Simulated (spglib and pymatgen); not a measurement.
# ZrNi$_{5}$ structure problem

This cell was written in a non-standard basis with a shifted origin.

```cif
data_Ni5Zr
_chemical_formula_sum 'Ni5 Zr1'
_space_group_name_H-M_alt 'P 1'
_space_group_IT_number 1
_cell_length_a 4.70059
_cell_length_b 8.14166
_cell_length_c 4.70059
_cell_angle_alpha 150.000
_cell_angle_beta 60.000
_cell_angle_gamma 125.264
loop_
_space_group_symop_operation_xyz
  'x, y, z'
loop_
_atom_site_label
_atom_site_type_symbol
_atom_site_fract_x
_atom_site_fract_y
_atom_site_fract_z
_atom_site_occupancy
Ni1 Ni 0.25004 0.39616 0.09698 1
Ni2 Ni 0.75616 0.90228 0.60310 1
Ni3 Ni 0.25004 0.90228 0.60310 1
Ni4 Ni 0.25004 0.90228 0.10922 1
Ni5 Ni 0.87657 0.27575 0.60310 1
Zr1 Zr 0.62657 0.52575 0.60310 1
```

Q: What is the symmetry of this crystal? Give space group, standard cell and sites.

A: Cubic, point group -43m, Pearson symbol cF24; the primitive cell holds 6 atoms. Sites, in one of the equivalent choices of origin:

Space group F-43m (No. 216); a = 6.6476 Å, b = 6.6476 Å, c = 6.6476 Å, α = 90.00°, β = 90.00°, γ = 90.00°

| atom | site | symmetry | x | y | z |
|---|---|---|---|---|---|
| Zr | 4a | -43m | 0.0000 | 0.0000 | 0.0000 |
| Ni | 4c | -43m | 0.2500 | 0.2500 | 0.2500 |
| Ni | 16e | .3m | 0.6235 | 0.6235 | 0.6235 |

Structure: Materials Project mp-2439, relaxed with DFT. (spglib and pymatgen; tolerance 0.01 Å.)
